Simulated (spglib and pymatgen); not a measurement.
Simulated powder pattern, Cu Kα, λ = 1.54184 Å (kinematic, ideal powder, no thermal factors, no anomalous dispersion; the 14 strongest lines at most, above 1 %, up to 2θ = 90°):

```json
[
 {"2θ (°)": "34.28", "I/Imax (%)": "5.1"},
 {"2θ (°)": "38.48", "I/Imax (%)": "28"},
 {"2θ (°)": "42.32", "I/Imax (%)": "33"},
 {"2θ (°)": "45.02", "I/Imax (%)": "100"},
 {"2θ (°)": "49.27", "I/Imax (%)": "22"},
 {"2θ (°)": "51.69", "I/Imax (%)": "26"},
 {"2θ (°)": "52.47", "I/Imax (%)": "11"},
 {"2θ (°)": "58.52", "I/Imax (%)": "8.3"},
 {"2θ (°)": "72.24", "I/Imax (%)": "4.8"},
 {"2θ (°)": "74.83", "I/Imax (%)": "7.8"},
 {"2θ (°)": "77.39", "I/Imax (%)": "22"},
 {"2θ (°)": "79.30", "I/Imax (%)": "12"},
 {"2θ (°)": "82.45", "I/Imax (%)": "4.5"},
 {"2θ (°)": "84.33", "I/Imax (%)": "6.8"}
]
```

Task: To which candidate does the pattern belong?
(A) Ga2(Co7B2)3, Fm-3m (No. 225), a = b = c = 10.4629 Å, α = β = γ = 90.00°
(B) Sm(CoB)4, P4₂/n, origin choice 1 (No. 86), a = b = 6.9748 Å, c = 3.7722 Å, α = β = γ = 90.00°
(C) HoGa2Co3, P6/mmm (No. 191), a = b = 8.7323 Å, c = 3.9929 Å, α = β = 90.00°, γ = 120.00°

Result: A, Ga2(Co7B2)3, Fm-3m (No. 225), a = b = c = 10.4629 Å, α = β = γ = 90.00°

Other candidates: HoGa2Co3, DFT-relaxed, Materials Project mp-1105905; Sm(CoB)4, DFT-relaxed, Materials Project mp-1105839.

Structure: Materials Project mp-1194289, relaxed with DFT. (spglib and pymatgen; tolerance 0.01 Å.)
